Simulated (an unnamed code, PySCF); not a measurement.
Potential energy surface of H₂B (cation, charge +1), singlet: symmetric bend, bond length relaxed. Scanned: H-B-H angle. Other coordinates (B-H bond length) were minimised at B3LYP/def2-TZVP.

Cartesian coordinates as functions of the variables (Å; names that start with a are angles):
```
B  0  0  0
H  r*sin(a/2)  0  r*cos(a/2)
H  -r*sin(a/2)  0  r*cos(a/2)
```

- RKS-BLYP/cc-pVTZ = unnamed code with restricted BLYP/cc-pVTZ
- RHF/def2-SVP (PySCF)
- NEVPT2/cc-pVTZ = SC NEVPT2 on CASSCF(4,6)/cc-pVTZ, frozen core (unnamed code)
- CCSDT(Q)/cc-pVTZ = CCSDT(Q) on RHF/cc-pVTZ, frozen core run with the unnamed code
- CCSD/cc-pVTZ = unnamed code with CCSD on RHF/cc-pVTZ, frozen core
- FCI/cc-pVTZ = full CI/cc-pVTZ, frozen core (unnamed code)

Energies in kcal/mol, each method relative to its own lowest point.

| a / ° | RKS-BLYP/cc-pVTZ | RHF | NEVPT2/cc-pVTZ | CCSDT(Q)/cc-pVTZ | CCSD/cc-pVTZ | FCI/cc-pVTZ |
|---|---|---|---|---|---|---|
| 180 | 0.0 | 0.0 | 0.0 | 0.0 | 0.0 | 0.0 |
| 170.44 | 0.7 | 0.7 | 0.7 | 0.7 | 0.7 | 0.7 |
| 159.50 | 3.2 | 3.4 | 3.1 | 3.2 | 3.2 | 3.2 |
| 149.46 | 7.0 | 7.6 | 6.9 | 7.1 | 7.1 | 7.1 |
| 140.05 | 12.2 | 13.1 | 12.0 | 12.3 | 12.3 | 12.3 |
| 130.40 | 18.9 | 20.4 | 18.7 | 19.2 | 19.3 | 19.2 |
| 120.80 | 27.3 | 29.5 | 27.2 | 27.7 | 27.8 | 27.7 |
| 109.89 | 39.0 | 42.2 | 38.9 | 39.6 | 39.8 | 39.6 |
| 101.14 | 50.1 | 54.3 | 50.3 | 51.0 | 51.2 | 51.0 |
| 91.80 | 64.0 | 69.4 | 64.3 | 65.2 | 65.4 | 65.2 |
| 80.97 | 82.8 | 90.1 | 83.5 | 84.4 | 84.7 | 84.4 |
| 72.15 | 100.5 | 109.5 | 101.4 | 102.3 | 102.8 | 102.3 |

Order the methods in the basis of the full CI by their root-mean-square error against it, after the best constant shift.

CCSDT(Q)/cc-pVTZ 0.00, CCSD/cc-pVTZ 0.14, NEVPT2/cc-pVTZ 0.33, RKS-BLYP/cc-pVTZ 0.61 (kcal/mol).

The scan ran from 180.0 to 60.0; beyond the range shown the relaxed coordinates jump or full CI changes its symmetry label.
